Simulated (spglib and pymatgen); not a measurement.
## Tb₂Al₆Si₄Au in R-3m

Space group R-3m, hexagonal axes (No. 166); a = 4.183 Å, b = 4.183 Å, c = 50.519 Å, α = 90.00°, β = 90.00°, γ = 120.00°

```
atom  site  symmetry       x       y       z
----  ----  --------  ------  ------  ------
Tb      6c        3m  0.0000  0.0000  0.4341
Al      6c        3m  0.0000  0.0000  0.0512
Al      6c        3m  0.0000  0.0000  0.1852
Al      6c        3m  0.0000  0.0000  0.3174
Si      6c        3m  0.0000  0.0000  0.2664
Si      6c        3m  0.0000  0.0000  0.1353
Au      3a       -3m  0.0000  0.0000  0.0000
```

### Question
Decompose the zone-centre vibrations into irreducible representations and say which are IR or Raman active.

### Answer
Point group -3m, 13 atoms in the primitive cell, 39 modes. Γ = 6A1g + 6Eg + 7A2u + 7Eu. Acoustic: A2u + Eu. IR active: 6A2u + 6Eu. Raman active: 6A1g + 6Eg. Silent: none. (Labels as in phonopy's character tables, standard setting.)

### Question
Can this crystal be polar, piezoelectric or chiral, and how many independent tensor components has it?

### Answer
Point group: -3m
Centre of inversion: yes
Chiral (Sohncke) group: no
Spontaneous polarisation: forbidden
Dielectric tensor: 2 independent; non-zero ε11, ε22, ε33
Piezoelectric tensor: all zero
Elastic tensor: 6 independent; non-zero C11, C12, C13, C14, C22, C23, C24, C33, C44, C55, C56, C66

(Cartesian frame: a along x, b in the xy plane; Voigt indices.)

Structure: Materials Project mp-11629, relaxed with DFT. (spglib and pymatgen; tolerance 0.01 Å.)
